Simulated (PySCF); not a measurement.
# Computed properties of dichlorodifluoromethane (CCl₂F₂), SMILES FC(F)(Cl)Cl

dichlorodifluoromethane (CCl₂F₂), SMILES FC(F)(Cl)Cl. The structure is a stationary point at B3LYP-D3(BJ)/def2-SVP. Other conformers were not sampled. All values are computed for the isolated molecule unless a solvent is named; none is compared with measurement here.

**Structure.** The optimised structure has C2v symmetry. All 9 harmonic modes at B3LYP-D3(BJ)/def2-SVP (PySCF) are real, so it is a minimum. With heavy atoms numbered as in [F:1][C:2]([F:3])([Cl:4])[Cl:5], the shortest bond between them is F1–C2 at 1.329 Å and the longest C2–Cl5 at 1.779 Å.

**Vibrations.** The strongest infrared lines (harmonic, unscaled, degenerate partners summed) lie at 895 cm⁻¹ (406 km/mol, C 89 %), 1137 cm⁻¹ (329 km/mol, C 68 %, F 32 %), 1216 cm⁻¹ (251 km/mol, C 73 %, F 27 %). The softest mode is at 259 cm⁻¹ and the zero-point energy is 8.3 kcal/mol.

**Electronic structure.** M06-2X/def2-TZVP (PySCF) places the frontier levels at -10.87 and 0.16 eV, a gap of 11.03 eV, and gives a dipole moment of 0.44 D and a mean polarisability of 37.6 bohr³.

**Excitations.** TDA-ωB97X/def2-SVPD (PySCF) has S1 at 7.15 eV (174 nm, f = 0.014, weak); the most intense of the 10 singlets computed lies at 10.20 eV (f = 0.22). T1 (TDA) is at 6.31 eV, 0.84 eV under S1. No vertical singlet excitation falls in the visible range (under 3.1 eV).

**NMR.** GIAO shifts at PBE0/pcSseg-1 (PySCF) (non-relativistic, atoms alike by connectivity averaged): ¹³C at 147.8 ppm against TMS; ¹⁹F at -12.3 ppm against CFCl3. Without spin–orbit terms, shifts of atoms bonded to Cl or Br come out too high.
